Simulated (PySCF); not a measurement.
Gas-phase reaction: 2 ICl → I2 + Cl2

Method: PySCF energies (xtb for GFN2) plus ideal-gas RRHO corrections (1 bar). † marks an energy on the PBE0/def2-TZVP geometry and frequencies; other levels use their own. CCSD(T) freezes the core. All species are closed-shell singlets. I: scalar-relativistic def2 core potential, no spin-orbit coupling. CCSD(T) isn't extrapolated to the basis-set limit.

```tsv
level	ΔH°(298 K), kJ
CCSD(T)/def2-TZVPP†	23
GFN2-xTB	[?]
HF/def2-TZVP†	[?]
PBE/def2-SVP	21
PBE/def2-TZVP†	[?]
PBE0/def2-QZVP†	[?]
PBE0/def2-SVP†	19
LDA/def2-TZVP†	18
ωB97M-V/def2-TZVP†	24
ωB97X-V/def2-TZVP†	24
```

Task: Some entries are withheld; supply them.

Result: 
- GFN2-xTB, ΔH°(298 K), kJ: 6
- HF/def2-TZVP†, ΔH°(298 K), kJ: 24
- PBE/def2-TZVP†, ΔH°(298 K), kJ: 21
- PBE0/def2-QZVP†, ΔH°(298 K), kJ: 22
